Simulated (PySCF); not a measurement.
Gas-phase reaction: c-Si3H6 + 2 OH = 2 H2SiO + SiH4

Method: PySCF energies plus ideal-gas RRHO corrections (1 bar). † marks an energy on the PBE0/def2-TZVP geometry and frequencies. CCSD(T) freezes the core. Open shells (unrestricted): OH (multiplicity 2); the rest are closed-shell singlets. Spin-orbit splitting is ignored; it lowers the true energy and changes the entropy of OH. B3LYP is the form with VWN-RPA correlation. c-Si3H6, H2SiO: computed as isolated molecules; such fragments, hydroxides, amides, oligomers or adducts are transient or little studied in the gas. CCSD(T) isn't extrapolated to the basis-set limit. Warning, large T1 diagnostic: H2SiO (CCSD(T)/def2-TZVPP†).

LDA/def2-TZVP† gives ΔH°(298 K) = -547 kJ.

Task: What do ωB97M-V/def2-TZVP†, CCSD(T)/def2-TZVPP†, B3LYP/def2-TZVP† give?

Result: ωB97M-V/def2-TZVP†: -504 kJ; CCSD(T)/def2-TZVPP†: -489 kJ; B3LYP/def2-TZVP†: -513 kJ. For scale, ΔH°(298 K) is -547 kJ at this level, -504 kJ at ωB97M-V/def2-TZVP†, and runs from -1317 to -281 kJ over the 20 levels computed.
